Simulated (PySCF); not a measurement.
Isomers of C2H5B. Gas-phase values, no solvent. One relaxed conformer stands for each flexible species; it need not be the lowest. Strings in code marks are SMILES.

Computed with PBE-D3(BJ)/def2-TZVP // PBE0-D4/def2-TZVP (PySCF 2.14.0). Excitations are Tamm–Dancoff values on a coarser integration grid. The basis has no diffuse functions, so Rydberg states are missing or too high.

| species | T1 excitation (TDA) (eV) | dipole moment (D) | S1 excitation (TDA) (eV) | brightest of the four lowest singlets (TDA) (eV) |
|---|---|---|---|---|
| `B1CC1` | 3.29 | (withheld) | (withheld) | – |
| `B(/[H])=C\C` | 2.41 | 0.09 | 2.89 | 6.67 |
| `BC=C` | 3.61 | – | 4.74 | 6.14 |
| `C=BC` | 3.00 | (withheld) | 3.44 | 6.86 |

Problem. Some entries are withheld; supply them.

Solution. 
- `B1CC1`, dipole moment (D): 0.32
- `B1CC1`, S1 excitation (TDA) (eV): 3.98
- `C=BC`, dipole moment (D): 1.68
